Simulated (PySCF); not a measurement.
Level of theory: PBE-D3(BJ)/def2-TZVP // PBE0-D4/def2-SVP (PySCF 2.14.0). All species are isolated molecules in the gas phase. One relaxed conformer stands for a flexible species; it need not be the lowest. Excitations are Tamm–Dancoff values on a coarser integration grid. The basis has no diffuse functions, so Rydberg states are missing or too high.

Reference species (SMILES): `c1(O)ccccn1` (H–O–C–N torsion 0°) (neutral, multiplicity 1).

| Property | Result |
|---|---|
| HOMO–LUMO gap | 4.15 eV |
| LUMO | -1.71 eV |
| S1 excitation (TDA) | 4.85 eV |
| T1 excitation (TDA) | 3.80 eV |

Changed species: `C1(CC=CC=N1)=O`.

Task: Give the shifts of the HOMO–LUMO gap, LUMO, S1 excitation (TDA) and T1 excitation (TDA).

Result: the HOMO–LUMO gap falls by 1.76 eV, to 2.39 eV; the LUMO drops by 1.65 eV, to -3.36 eV; the S1 excitation (TDA) drops by 2.30 eV, to 2.55 eV; the T1 excitation (TDA) falls by 1.57 eV, to 2.23 eV.
